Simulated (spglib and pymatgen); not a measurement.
## CeCo9Si4: a form to analyse

CeCo₉Si₄: tetragonal, a = 7.7322 Å, b = 7.7322 Å, c = 11.4585 Å, α = 90.00°, β = 90.00°, γ = 90.00°.

Q: Compute d for (231) and (-2 3 1) and their interplanar angle.

A: d(231) = 2.108 Å, d(-2 3 1) = 2.108 Å, angle between normals 66.1°; both lie in the zone [0 -1 3].

Q: Compute d for (0 3 -1) and (-1 3 0) and their interplanar angle.

A: d(0 3 -1) = 2.515 Å, d(-1 3 0) = 2.445 Å, angle between normals 22.2°; both lie in the zone [313].

Q: Compute d for (122) and (3 -1 2) and their interplanar angle.

A: d(122) = 2.961 Å, d(3 -1 2) = 2.249 Å, angle between normals 71.7°; both lie in the zone [6 4 -7].

Structure: Materials Project mp-1193469, relaxed with DFT. By spglib and pymatgen, symprec 0.01 Å.
